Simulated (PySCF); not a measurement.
Gas-phase reaction: 2 BF3 + B = 3 BF2

Method: PySCF energies plus ideal-gas RRHO corrections (1 bar). 'Table' is the NASA 1993 thermochemical table (part measured, part estimated). After a fit of one offset per element over all species, the range-separated, M06-2X, PBE0/def2-QZVP and CCSD(T)/def2-TZVPP enthalpies, where run, lie to one side of the table for BF2 (+92 kJ/mol): a fault of the table's entry, another state or a shared error of the levels is possible; this was not checked at source. † marks an energy on the PBE0/def2-TZVP geometry and frequencies; other levels use their own. MP2 and CCSD(T) freeze the core. Open shells (unrestricted): B (multiplicity 2, electronic degeneracy 6), BF2 (multiplicity 2); the rest are closed-shell singlets. Spin-orbit splitting is ignored; it lowers the true energy and changes the entropy of B. For this reaction the table lies outside the span of B3LYP, CCSD(T), M06-2X, MP2, PBE0, r2SCAN, ωB97M-V, ωB97X-V in their largest bases here; which side is off was not settled. MP2 isn't extrapolated to the basis-set limit; its ΔH°(298 K) is 191.8 kJ in def2-SVP and 185.0 kJ in def2-TZVPP. CCSD(T) isn't extrapolated to the basis-set limit; its ΔH°(298 K) is 224.2 kJ in def2-SVP and 217.4 kJ in def2-TZVPP. The harmonic model lacks anharmonicity and excited electronic states, which grow with temperature; levels with a mode under 35 cm⁻¹ are left out. The table's entry may be an old estimate for BF2 (not checked at source).

ΔH° and ΔS° at 298 K: table -59 kJ, 79 J/K; CCSD(T)/def2-TZVPP† 217 kJ, 77 J/K; MP2/def2-SVP† 192 kJ, 77 J/K; PBE/def2-SVP 140 kJ, 77 J/K.

Q: With the heat capacities included, give log10 K at 500, 1000, 1400, 1600, 2500 K for each.

A: 
```tsv
T (K)	table	CCSD(T)/def2-TZVPP†	MP2/def2-SVP†	PBE/def2-SVP
500	10.3	-18.7	-16.1	-10.7
1000	7.1	-7.5	-6.2	-3.5
1400	6.2	-4.4	-3.5	-1.6
1600	5.8	-3.5	-2.6	-1.0
2500	5.0	-1.1	-0.6	0.5
```
Ten kJ in ΔG° is worth 1.04 decades in K at 500 K and 0.21 at 2500 K. Holding ΔH° and ΔS° at their 298 K values would give 5.4 (table), -0.5 (CCSD(T)/def2-TZVPP†), 0.0 (MP2/def2-SVP†) at 2500 K.
